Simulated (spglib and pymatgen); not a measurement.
Ta5Ge3 structure problem

A powder of Ta₅Ge₃ is tetragonal.

Simulated powder pattern, Fe Kα, λ = 1.93735 Å (kinematic, ideal powder, no thermal factors, no anomalous dispersion; the 18 strongest lines at most, above 1 %, up to 2θ = 90°):

```csv
2θ (°),I/Imax (%)
30.37,4.7
38.97,7.9
39.30,16
45.02,17
47.94,100
48.78,8.9
51.57,22
54.99,42
57.85,14
71.46,2.3
74.79,4.2
76.55,5.3
80.89,15
81.37,8.5
81.52,6.4
83.69,5.6
83.92,15
88.58,12
```

Index the lines and give the lattice centring and cell parameters.

Centring I, a = 6.6348 Å, b = 6.6348 Å, c = 12.0169 Å, α = 90.00°, β = 90.00°, γ = 90.00°. Lines: 30.37° (112), 38.97° (202), 39.30° (211), 45.02° (114), 47.94° (213), 48.78° (220), 51.57° (204), 54.99° (310), 57.85° (006), 71.46° (400), 74.79° (411), 76.55° (330), 80.89° (413), 81.37° (217), 81.52° (420), 83.69° (404), 83.92° (316), 88.58° (334). The structure behind the pattern has space group I4/mcm (No. 140); the lines alone need not fix it.

Structure: Materials Project mp-17593, relaxed with DFT. (spglib and pymatgen; tolerance 0.01 Å.)
